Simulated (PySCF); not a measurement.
Gas-phase reaction: Ge2O2 + 4 H2O ⇌ 2 GeH4 + 3 O2

Method: PySCF energies (xtb for GFN2) plus ideal-gas RRHO corrections (1 bar). † marks an energy on the PBE0/def2-TZVP geometry and frequencies; other levels use their own. Open shells (unrestricted): O2 (multiplicity 3); the rest are closed-shell singlets. GFN2 has no spin-polarisation term. Ge: all electrons, no relativistic terms. Ge2O2: computed as isolated molecules; such fragments, hydroxides, amides, oligomers or adducts are transient or little studied in the gas.

HF/def2-TZVP† gives ΔH°(298 K) = 1073 kJ.

What do GFN2-xTB, PBE/def2-TZVP†, LDA/def2-TZVP† give?

GFN2-xTB: 2076 kJ; PBE/def2-TZVP†: 1211 kJ; LDA/def2-TZVP†: 1318 kJ. For scale, ΔH°(298 K) is 1073 kJ at this level, 1311 kJ at ωB97M-V/def2-TZVP†, and runs from 924 to 2076 kJ over the 20 levels computed.
